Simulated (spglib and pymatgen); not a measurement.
Space group Fm-3m (No. 225); a = 7.3274 Å, b = 7.3274 Å, c = 7.3274 Å, α = 90.00°, β = 90.00°, γ = 90.00°

```json
[
 {"atom": "Gd", "site": "4a", "symmetry": "m-3m", "x": "0.0000", "y": "0.0000", "z": "0.0000"},
 {"atom": "Mg", "site": "8c", "symmetry": "-43m", "x": "0.2500", "y": "0.2500", "z": "0.2500"},
 {"atom": "Mg", "site": "4b", "symmetry": "m-3m", "x": "0.5000", "y": "0.5000", "z": "0.5000"}
]
```

The cell is strained by -3 % along [100]; perpendicular directions and fractional coordinates are kept.

Problem. Give the symmetry of the changed crystal and its independent sites.

Solution. Tetragonal, point group 4/mmm (order 16, from 48), Pearson symbol tI8. (No energy is implied.) Sites in one of the equivalent settings:

Space group I4/mmm (No. 139); a = b = 5.181 Å, c = 7.108 Å, α = β = γ = 90.00°

```json
[
 {"atom": "Gd", "site": "2a", "symmetry": "4/mmm", "x": "0.0000", "y": "0.0000", "z": "0.0000"},
 {"atom": "Mg", "site": "4d", "symmetry": "-4m2", "x": "0.0000", "y": "0.5000", "z": "0.2500"},
 {"atom": "Mg", "site": "2b", "symmetry": "4/mmm", "x": "0.0000", "y": "0.0000", "z": "0.5000"}
]
```

Structure: Materials Project mp-20534, relaxed with DFT. By spglib and pymatgen, symprec 0.01 Å.
